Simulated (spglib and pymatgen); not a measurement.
```yaml
crystal:
  lattice:
    - [6.63976, 0.00000, 0.00000]
    - [0.00000, 4.22966, 0.00000]
    - [0.00000, 0.00000, 7.43424]
  atoms:
    - { symbol: Sc, position: [0.99895, 0.25000, 0.70451] }
    - { symbol: Sc, position: [0.00105, 0.75000, 0.29549] }
    - { symbol: Sc, position: [0.50105, 0.75000, 0.20451] }
    - { symbol: Sc, position: [0.49895, 0.25000, 0.79549] }
    - { symbol: Ge, position: [0.30404, 0.25000, 0.40749] }
    - { symbol: Ge, position: [0.69596, 0.75000, 0.59251] }
    - { symbol: Ge, position: [0.19596, 0.75000, 0.90749] }
    - { symbol: Ge, position: [0.80404, 0.25000, 0.09251] }
    - { symbol: Pt, position: [0.20482, 0.25000, 0.08268] }
    - { symbol: Pt, position: [0.79518, 0.75000, 0.91732] }
    - { symbol: Pt, position: [0.29518, 0.75000, 0.58268] }
    - { symbol: Pt, position: [0.70482, 0.25000, 0.41732] }
```

### Question
Give the reciprocal lattice vectors (with 2π) and the volume of the Brillouin zone.

### Answer
rows in 1/Å:
```
0.9463  0.0000  0.0000
0.0000  1.4855  0.0000
0.0000  0.0000  0.8452
```

Zone volume 1.188 Å⁻³.

### Question
How many irreducible k-points remain of a Γ-centred 4×6×4 mesh, with time reversal?

### Answer
36 of 96.

Structure: Materials Project mp-1095253, relaxed with DFT. Analysis: spglib and pymatgen, 0.01 Å.
